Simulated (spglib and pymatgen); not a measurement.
Space group Cm (No. 8); a = 7.5900 Å, b = 7.4798 Å, c = 5.3219 Å, α = γ = 90.00°, β = 91.09°

```json
[
 {"atom": "Tl", "site": "2a", "symmetry": "m", "x": "0.4891", "y": "0.5000", "z": "0.9910"},
 {"atom": "Ge", "site": "2a", "symmetry": "m", "x": "0.4805", "y": "0.0000", "z": "0.5325"},
 {"atom": "Cl", "site": "4b", "symmetry": "1", "x": "0.2585", "y": "0.2385", "z": "0.5231"},
 {"atom": "Cl", "site": "2a", "symmetry": "m", "x": "0.0031", "y": "0.5000", "z": "0.9944"}
]
```

### Question
Do the factor-group analysis of the Γ-point phonons.

### Answer
Point group m, 5 atoms in the primitive cell, 15 modes. Γ = 9A' + 6A''. Acoustic: 2A' + A''. IR active: 7A' + 5A''. Raman active: 7A' + 5A''. Silent: none. (Labels as in phonopy's character tables, standard setting.)

The structure is the DFT-relaxed one (GGA, GGA+U or r2SCAN) of Materials Project entry mp-998744. Worked out with spglib and pymatgen to 0.01 Å.
